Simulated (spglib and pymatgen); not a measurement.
```cif
data_EuO3Ti
_chemical_formula_sum 'Eu1 Ti1 O3'
_space_group_name_H-M_alt 'Pm-3m'
_space_group_IT_number 221
_space_group_name_Hall '-P 4 2 3'
_cell_length_a 3.90388
_cell_length_b 3.90388
_cell_length_c 3.90388
_cell_angle_alpha 90.000
_cell_angle_beta 90.000
_cell_angle_gamma 90.000
loop_
_atom_site_label
_atom_site_type_symbol
_atom_site_symmetry_multiplicity
_atom_site_Wyckoff_symbol
_atom_site_fract_x
_atom_site_fract_y
_atom_site_fract_z
_atom_site_occupancy
Eu1 Eu 1 a 0.00000 0.00000 0.00000 1
Ti1 Ti 1 b 0.50000 0.50000 0.50000 1
O1 O 3 c 0.00000 0.50000 0.50000 1
```

**Question.** With the formal charges Eu +2, Ti +4, O -2, give the electrostatic site potentials and the Ewald energy per formula unit.

**Answer.** Ewald energy -182.62 eV per EuTiO3 (-17620 kJ/mol). Potentials: Eu (1a) -19.87 V, Ti (1b) -45.65 V, O (3c) 23.81 V (zero of potential: the cell average). This is the point-charge term alone, without repulsion, polarisation or covalency.

The structure is the DFT-relaxed one (GGA, GGA+U or r2SCAN) of Materials Project entry mp-22246. Analysis: spglib and pymatgen, 0.01 Å.
